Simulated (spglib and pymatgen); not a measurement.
This cell was written in a non-standard basis with a shifted origin.

```yaml
crystal:
  lattice:
    - [-2.01978, -3.49835, 0.00000]
    - [0.00000, -2.33224, 7.64828]
    - [0.00000, 2.33224, 15.29656]
  atoms:
    - { symbol: Ho, position: [0.53903, 0.29699, 0.37078] }
    - { symbol: Rb, position: [0.53903, 0.79699, 0.87078] }
    - { symbol: S, position: [0.53903, 0.02752, 0.10130] }
    - { symbol: S, position: [0.53903, 0.56647, 0.64025] }
```

Question: Determine the space group and list the independent atoms.

Answer: Trigonal, point group -3m, Pearson symbol hR4; the primitive cell holds 4 atoms. Sites, in one of the equivalent choices of origin:

Space group R-3m, hexagonal axes (No. 166); a = 4.0396 Å, b = 4.0396 Å, c = 22.9448 Å, α = 90.00°, β = 90.00°, γ = 120.00°

| atom | site | symmetry | x | y | z |
|---|---|---|---|---|---|
| Rb | 3a | -3m | 0.0000 | 0.0000 | 0.0000 |
| Ho | 3b | -3m | 0.0000 | 0.0000 | 0.5000 |
| S | 6c | 3m | 0.0000 | 0.0000 | 0.2305 |

The structure is the DFT-relaxed one (GGA, GGA+U or r2SCAN) of Materials Project entry mp-9366. Analysis: spglib and pymatgen, 0.01 Å.
